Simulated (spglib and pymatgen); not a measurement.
Space group P6₃/mcm (No. 193); a = 8.757 Å, b = 8.757 Å, c = 5.974 Å, α = 90.00°, β = 90.00°, γ = 120.00°

```
atom  site  symmetry       x       y       z
----  ----  --------  ------  ------  ------
Zr      6g       m2m  0.2934  0.2934  0.2500
Zr      4d       3.2  0.3333  0.6667  0.0000
In      6g       m2m  0.3684  0.3684  0.7500
Ag      2b      -3.m  0.0000  0.0000  0.0000
```

Q: List all atoms of the conventional cell.

A: 18 atoms, in fractional coordinates:

```
atom       x       y       z
----  ------  ------  ------
Zr    0.0000  0.2934  0.7500
Zr    0.0000  0.7066  0.2500
Zr    0.2934  0.0000  0.7500
Zr    0.2934  0.2934  0.2500
Zr    0.7066  0.0000  0.2500
Zr    0.7066  0.7066  0.7500
Zr    0.3333  0.6667  0.0000
Zr    0.3333  0.6667  0.5000
Zr    0.6667  0.3333  0.0000
Zr    0.6667  0.3333  0.5000
In    0.0000  0.3684  0.2500
In    0.0000  0.6316  0.7500
In    0.3684  0.0000  0.2500
In    0.3684  0.3684  0.7500
In    0.6316  0.0000  0.7500
In    0.6316  0.6316  0.2500
Ag    0.0000  0.0000  0.0000
Ag    0.0000  0.0000  0.5000
```

Coordinates from mp-1190397 of the Materials Project (computed, not measured). By spglib and pymatgen, symprec 0.01 Å.
